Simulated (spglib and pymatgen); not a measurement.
The cell below is in an arbitrary setting: basis, origin, orientation and order of atoms are not standard.

```cif
data_Li3Mg
_chemical_formula_sum 'Li3 Mg1'
_space_group_name_H-M_alt 'P 1'
_space_group_IT_number 1
_cell_length_a 4.30344
_cell_length_b 4.30344
_cell_length_c 7.45378
_cell_angle_alpha 125.264
_cell_angle_beta 125.264
_cell_angle_gamma 90.000
loop_
_space_group_symop_operation_xyz
  'x, y, z'
loop_
_atom_site_label
_atom_site_type_symbol
_atom_site_fract_x
_atom_site_fract_y
_atom_site_fract_z
_atom_site_occupancy
Li1 Li 0.62800 0.58157 0.59684 1
Li2 Li 0.62800 0.08157 0.09684 1
Li3 Li 0.12800 0.58157 0.09684 1
Mg1 Mg 0.12800 0.08157 0.59684 1
```

Question: What is the symmetry of this crystal? Give space group, standard cell and sites.

Answer: Cubic, point group m-3m, Pearson symbol cP4, Cu3Au type structure; the primitive cell holds 4 atoms. Sites, in one of the equivalent choices of origin:

Space group Pm-3m (No. 221); a = b = c = 4.3034 Å, α = β = γ = 90.00°

| atom | site | symmetry | x | y | z |
|---|---|---|---|---|---|
| Li | 3c | 4/mm.m | 0.0000 | 0.5000 | 0.5000 |
| Mg | 1a | m-3m | 0.0000 | 0.0000 | 0.0000 |

Coordinates from mp-976254 of the Materials Project (computed, not measured). Analysis: spglib and pymatgen, 0.01 Å.
